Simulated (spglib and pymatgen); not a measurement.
K2LuF5 in Pnma

Space group Pnma (No. 62); a = 10.663 Å, b = 7.058 Å, c = 6.501 Å, α = β = γ = 90.00°

```
atom  site  symmetry       x       y       z
----  ----  --------  ------  ------  ------
K       8d         1  0.1707  0.0030  0.5381
Lu      4c       .m.  0.0025  0.2500  0.0638
F       4c       .m.  0.3109  0.2500  0.3442
F       4c       .m.  0.1653  0.2500  0.8770
F       4c       .m.  0.0140  0.2500  0.3893
F       8d         1  0.0726  0.5366  0.1480
```

### Question
Decompose the zone-centre vibrations into irreducible representations and say which are IR or Raman active.

### Answer
Point group mmm, 32 atoms in the primitive cell, 96 modes. Γ = 14Ag + 10B1g + 14B2g + 10B3g + 10Au + 14B1u + 10B2u + 14B3u. Acoustic: B1u + B2u + B3u. IR active: 13B1u + 9B2u + 13B3u. Raman active: 14Ag + 10B1g + 14B2g + 10B3g. Silent: 10Au. (Labels as in phonopy's character tables, standard setting.)

Structure: Materials Project mp-1211957, relaxed with DFT. Analysis: spglib and pymatgen, 0.01 Å.
